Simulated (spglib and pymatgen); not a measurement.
Space group P4/mbm (No. 127); a = 7.497 Å, b = 7.497 Å, c = 4.262 Å, α = 90.00°, β = 90.00°, γ = 90.00°

| atom | site | symmetry | x | y | z |
|---|---|---|---|---|---|
| Sm | 4h | m.2m | 0.3201 | 0.1799 | 0.5000 |
| In | 2a | 4/m.. | 0.0000 | 0.0000 | 0.0000 |
| Ge | 4g | m.2m | 0.1177 | 0.3823 | 0.0000 |

Task: How many optical modes are there at Γ, of which symmetry, and which show in IR and Raman spectra?

Result: Point group 4/mmm, 10 atoms in the primitive cell, 30 modes. Γ = 2A1g + 2A2g + 2B1g + 2B2g + 2Eg + A1u + 3A2u + 2B1u + 6Eu. Acoustic: A2u + Eu. IR active: 2A2u + 5Eu. Raman active: 2A1g + 2B1g + 2B2g + 2Eg. Silent: 2A2g + A1u + 2B1u. (Labels as in phonopy's character tables, standard setting.)

Coordinates from mp-21222 of the Materials Project (computed, not measured). (spglib and pymatgen; tolerance 0.01 Å.)
